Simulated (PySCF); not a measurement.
C2H2, SMILES [C]=C (connectivity only; charge and spin as stated), neutral, multiplicity 1.

Geometry: PBE0-D3(BJ)/def2-TZVPD. The isomer is the one that the SMILES or the coordinates give; other isomers of the formula were not compared.

Method: TDA-PBE/def2-TZVPD run with PySCF.

Vertical excitations.  State labels are in the subgroup C2v.

### Question
List the lowest excited states. (Estimate from the structure and the level; the computed values follow.)

### Answer

| state | symmetry | energy (eV) | λ (nm) | f | main pairs |
|---|---|---|---|---|---|
| S1 | A2 | 3.59 | 345 | 0.000 | HOMO−1→LUMO 100 % |
| S2 | B2 | 3.98 | 312 | 0.016 | HOMO→LUMO 98 % |
| S3 | B1 | 6.94 | 179 | 0.030 | HOMO→LUMO+1 97 % |
| S4 | A1 | 7.04 | 176 | 0.007 | HOMO→LUMO+2 96 % |
| S5 | B1 | 7.45 | 166 | 0.049 | HOMO−1→LUMO+2 100 % |
| S6 | A1 | 7.73 | 160 | 0.053 | HOMO−1→LUMO+1 49 %, HOMO−2→LUMO 43 % |
| S7 | A1 | 8.45 | 147 | 0.150 | HOMO→LUMO+3 93 % |
| S8 | B2 | 8.61 | 144 | 0.048 | HOMO→LUMO+4 98 % |
| S9 | B1 | 8.78 | 141 | 0.020 | HOMO−1→LUMO+3 99 % |
| S10 | A2 | 9.04 | 137 | 0.000 | HOMO−1→LUMO+4 100 % |
| T1 | B2 | 1.90 | 652 | 0 | HOMO→LUMO 99 % |
| T2 | A2 | 2.92 | 425 | 0 | HOMO−1→LUMO 100 % |
| T3 | B1 | 5.32 | 233 | 0 | HOMO→LUMO+1 99 % |
| T4 | A1 | 5.36 | 232 | 0 | HOMO−1→LUMO+1 99 % |
Triplets are in the Tamm–Dancoff approximation.
